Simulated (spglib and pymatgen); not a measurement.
The cell below is in an arbitrary setting: basis, origin, orientation and order of atoms are not standard.

```
BaDyCuTe3
1.0
   -1.83481     3.87385     1.15535
    1.71065     5.05812    -5.71399
  -11.32128    -7.98044     0.24987
Ba Cu Dy Te
2 2 2 6
Direct
  0.08811   0.98402   0.77380
  0.58667   0.48690   0.27380
  0.80529   0.54966   0.77380
  0.86949   0.92126   0.27380
  0.33739   0.23546   0.52380
  0.33739   0.73546   0.02380
  0.70134   0.56871   0.58495
  0.70134   0.94641   0.96265
  0.97344   0.90221   0.46265
  0.40782   0.34460   0.77380
  0.97344   0.52451   0.08495
  0.26696   0.12632   0.27380
```

Q: Find the space group, the conventional cell and the occupied Wyckoff positions.

A: Orthorhombic, point group mmm, Pearson symbol oS24; the primitive cell holds 12 atoms. Sites, in one of the equivalent choices of origin:

Space group Cmcm (No. 63); a = 4.4394 Å, b = 14.9978 Å, c = 11.4351 Å, α = β = γ = 90.00°

```tsv
atom	site	symmetry	x	y	z
Ba	4c	m2m	0.0000	0.2507	0.2500
Dy	4b	2/m..	0.0000	0.5000	0.0000
Cu	4c	m2m	0.0000	0.0321	0.7500
Te	8f	m..	0.0000	0.1360	0.5612
Te	4c	m2m	0.0000	0.5704	0.2500
```

Coordinates from mp-9503 of the Materials Project (computed, not measured). Worked out with spglib and pymatgen to 0.01 Å.
